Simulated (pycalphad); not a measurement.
Source of the numbers: pycalphad with the COST 507 light-alloy database (1999); pressure 1 atm. The data set is of 1999 and partly superseded.

# Sn-4.169Zn (wt.%): equilibrium cooling sequence

| T (K) | phases above | phases below |
|---|---|---|
| 485.8 | LIQUID | BCT_A5 + LIQUID |
| 471.7 | BCT_A5 + LIQUID | BCT_A5 + HCP_ZN |

Changes were sought between steps of 10 K, so a narrower field can be missed.

HCP_ZN is hcp (Zn); BCT_A5 is bct (Sn).
